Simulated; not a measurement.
Z-matrix (Å, degrees):
```
O
C 1 1.4075
H 2 1.0915 1 108.40
H 2 1.0953 3 108.38 1 -120.84
H 2 1.0967 3 108.45 4 -117.61
Si 1 1.6380 2 124.19 3 163.00
O 6 1.6339 1 108.90 2 -163.89
H 7 0.9582 6 117.62 1 56.32
H 6 1.4814 7 105.28 8 176.91
H 6 1.4914 9 110.52 7 -121.62
```
Charge 0, spin multiplicity 1.

Calculation: the program with frozen-core CCSD(T)/def2-TZVPP // PBE0-D4/def2-TZVP.

* **HF energy**: -480.20328 Ha
* **MP2 correlation energy**: -0.77713 Ha

### Question
Estimate the CCSD correlation energy, the (T) correction, the total energy and the T1 diagnostic.

### Answer

* **CCSD correlation energy**: -0.80924 Ha
* **(T) correction**: -0.02775 Ha
* **CCSD(T) total energy**: -481.04027 Ha
* **T1 diagnostic**: 0.011
